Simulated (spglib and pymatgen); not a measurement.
CaNi5 structure problem

This cell was written in a non-standard basis with a shifted origin.

```cif
data_Ca2Ni10
_chemical_formula_sum 'Ca2 Ni10'
_space_group_name_H-M_alt 'P 1'
_space_group_IT_number 1
_cell_length_a 6.23992
_cell_length_b 8.44364
_cell_length_c 6.23992
_cell_angle_alpha 132.577
_cell_angle_beta 134.013
_cell_angle_gamma 47.423
loop_
_space_group_symop_operation_xyz
  'x, y, z'
loop_
_atom_site_label
_atom_site_type_symbol
_atom_site_fract_x
_atom_site_fract_y
_atom_site_fract_z
_atom_site_occupancy
Ca1 Ca 0.06867 0.31792 0.54969 1
Ca2 Ca 0.56867 0.81792 0.04969 1
Ni1 Ni 0.31867 0.56792 0.29969 1
Ni2 Ni 0.56867 0.48459 0.04969 1
Ni3 Ni 0.06867 0.31792 0.04969 1
Ni4 Ni 0.06867 0.65126 0.54969 1
Ni5 Ni 0.06867 0.81792 0.04969 1
Ni6 Ni 0.81867 0.06792 0.79969 1
Ni7 Ni 0.56867 0.31792 0.54969 1
Ni8 Ni 0.56867 0.81792 0.54969 1
Ni9 Ni 0.06867 0.98459 0.54969 1
Ni10 Ni 0.56867 0.15126 0.04969 1
```

Task: Reduce this cell to its standard setting and name the space group.

Result: Hexagonal, point group 6/mmm, Pearson symbol hP6; the primitive cell holds 6 atoms. Sites, in one of the equivalent choices of origin:

Space group P6/mmm (No. 191); a = b = 4.8749 Å, c = 3.8951 Å, α = β = 90.00°, γ = 120.00°

| atom | site | symmetry | x | y | z |
|---|---|---|---|---|---|
| Ca | 1a | 6/mmm | 0.0000 | 0.0000 | 0.0000 |
| Ni | 3g | mmm | 0.5000 | 0.5000 | 0.5000 |
| Ni | 2c | -6m2 | 0.3333 | 0.6667 | 0.0000 |

Coordinates from mp-774 of the Materials Project (computed, not measured). Analysis: spglib and pymatgen, 0.01 Å.
